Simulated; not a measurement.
Input and output of a self-consistent single point for Li2MnSiSe4 (I-4, 8 atoms in the cell) (unnamed code).

Method of the run: PBE (plane waves, PAW; the unnamed code).

The change in words: lattice scaled by 0.97. Reference geometry:
```
CELL_PARAMETERS angstrom
     -2.83980     2.83980     5.68849
      2.83980    -2.83980     5.68849
      2.83980     2.83980    -5.68849
ATOMIC_POSITIONS crystal
  Li 0.00000 0.00000 0.00000
  Li 0.75000 0.25000 0.50000
  Mn 0.25000 0.75000 0.50000
  Si 0.50000 0.50000 0.00000
  Se 0.62900 0.62800 0.51300
  Se 0.11500 0.11600 0.48700
  Se 0.37200 0.88500 0.00100
  Se 0.88400 0.37100 0.99900
```
Moments meant for the start (each program seeds them in its own way; μB, in the order of the atoms Li Li Mn Si Se Se Se Se): 0.0 0.0 4.0 0.0 0.0 0.0 0.0 0.0.

Reference input (self-consistent single point, DFT, PBE, plane waves, default PAW files): kpoints.mp_grid.grid = 4 4 4; hamiltonian.xc = pbe; hamiltonian.pseudopotentials = {kind: paw} (the program's default PAW files); magnetization.spin_polarized = true; scf.occupations.method = methfessel_paxton; scf.occupations.width = 0.272 eV. This run's input differs from it in these lines:

```diff
@@ -3,5 +3,5 @@
   lattice:
-    - [-2.839798, 2.839798, 5.688492]
-    - [2.839798, -2.839798, 5.688492]
-    - [2.839798, 2.839798, -5.688492]
+    - [-2.754604, 2.754604, 5.517837]
+    - [2.754604, -2.754604, 5.517837]
+    - [2.754604, 2.754604, -5.517837]
   atoms:
```

Output (repeated stretches shortened):

```
SCF iter   1: F=—  HF=-26827.468676 eV  |F-HF|=—  |Δ(HF+E_count)|=         —  Δρ=6.10e-2 (↑6.10e-2 ↓5.64e-2)  dr2=3.02e1  dr2_m=7.13e-2  M=4.446 μB ∫|m|=4.463 μB  β_m=0.30  ethr=3.10e-3  ⟨swp⟩=6.8  Hψ=5705  notcnv=0
Mixer restart at iter 1: flushing history
all-band conjugate gradients solve this SCF's bands
preconditioner: auto → Kerker (q_TF=auto, 2.455 Å⁻¹)
spin=Collinear: Kerker preconditioning applied to the charge; magnetization (m = ρ↑ − ρ↓) channel mixes plain (no charge-response kernel on spin).
   [... lines left out ...]
SCF iter  15: F=—  HF=-26825.411504 eV  |F-HF|=—  |Δ(HF+E_count)|=   1.63e-7  S|Δr|=    0.00e0  Δρ=4.40e-6 (↑4.34e-6 ↓4.40e-6)  dr2=3.10e-7  dr2_m=2.62e-9  M=4.992 μB ∫|m|=5.028 μB  β_m=0.84  ethr=1.46e-9  ⟨swp⟩=2.0  Hψ=2621  notcnv=0  defer=124
SCF iter  16: F=-26825.411504 eV  HF=-26825.411504 eV  |F-HF|=1.45e-8  |Δ(HF+E_count)|=   8.19e-9  S|Δr|=    0.00e0  Δρ=2.25e-6 (↑1.80e-6 ↓2.25e-6)  dr2=3.82e-8  dr2_m=3.67e-10  M=4.992 μB ∫|m|=5.028 μB  ethr=1.12e-10  ⟨swp⟩=12.6  Hψ=7707  notcnv=0
SCF 1 converged in 16 iterations: F = -26825.411504 eV  dr2 = 3.82e-8
Stability not checked (fill_not_monotonic)
Magnetization: 4.9922 μB (46.9961 up, 42.0039 down)
Absolute magnetization: 5.0248 μB (∫|ρ↑−ρ↓|, with the PAW one-centre terms)
Spin contamination: 0.0330 ħ² per cell (⟨S²⟩ above its minimum at these occupations)
Per-site moments (μB) at R_I (Å): [(0.01689378273804343, 0.9756790059591335), (0.019272127837821975, 0.9756292216028197), (3.8006856061655556, 0.9782723822234565), (0.07428449553431057, 1.0094987408388534), (0.04768321332047541, 0.97562922160282), [...]
Free energy (F): -26825.411504 eV
Internal energy: -26825.429624 eV  (E = F + TS)
   [... lines left out ...]
Fermi energy:    6.964291 eV
   [... lines left out ...]
  atom   8  Se     0.72406723    -1.26675477    -1.11757395
--- Stress (GPa, compression-positive) ---
        4.182231      -0.000000      -0.000000
        0.000000       4.182231      -0.000000
       -0.000000      -0.000000       3.866682
  P = ⅓ Tr σ = 4.0770 GPa (40.770 kbar)
  The stress holds the Pulay correction. Without it, at fixed plane waves, as pw.x and ABINIT print it: P = 4.0617 GPa
```

The run converged in 16 iterations. Against the reference run the free energy goes up by 18.2 meV/atom, the pressure goes from -0.78 to 4.08 GPa, the largest force goes from 1.776 to 1.838 eV/Å and the size of the net moment hardly changes (0.63 to 0.62 μB/atom).

The starting cell was generated: these elements placed on a structure prototype, without a prior relaxation; it need not be a known phase or ordering of this composition. Its lattice was rescaled by a random factor within 2.5 % of one. For this run, on top of that: lattice scaled by 0.97. With one magnetic atom in the cell only a parallel order is possible. Forces in this geometry exceed 1 eV/Å. The unnamed code's pressure includes its estimate of the finite-basis (Pulay) stress.

Keys are those of the unnamed code.
